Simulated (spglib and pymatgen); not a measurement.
Film: NiRhF6, R-3, hexagonal axes (No. 148), a = b = 4.8928 Å, c = 13.4489 Å, α = β = 90.00°, γ = 120.00°.

Substrate: Ge, Fd-3m, origin choice 1 (No. 227), a = b = c = 5.6749 Å, α = β = γ = 90.00°; face (111).

### Question
Find a small coincidence cell for low-index faces of NiRhF6 on Ge (111), and its misfit.

### Answer
This is not unique; one that fits is lattice matching after Zur and McGill, cells up to 250 Å², about 3 % in length and 1 % in angle, strain as put on the film; geometry alone, chemistry at the interface ignored.

| film face | film meshes | substrate meshes | area (Å²) | side 1 (Å) | side 2 (Å) | angle (°) | strain 1 (%) | strain 2 (%) |
|---|---|---|---|---|---|---|---|---|
| (001) | 9 | 13 | 181.3 | 14.47 | 14.47 | 60.0 | -1.4 | -1.4 |
| (100) | none | – | – | – | – | – | – | – |
| (110) | 6 | 16 | 223.1 | 10.62 | 21.23 | 81.8 | +0.2 | -2.2 |
| (012) | none | – | – | – | – | – | – | – |

Ge: Coordinates from mp-32 of the Materials Project (computed, not measured).

Coordinates from mp-20580 of the Materials Project (computed, not measured). By spglib and pymatgen, symprec 0.01 Å.
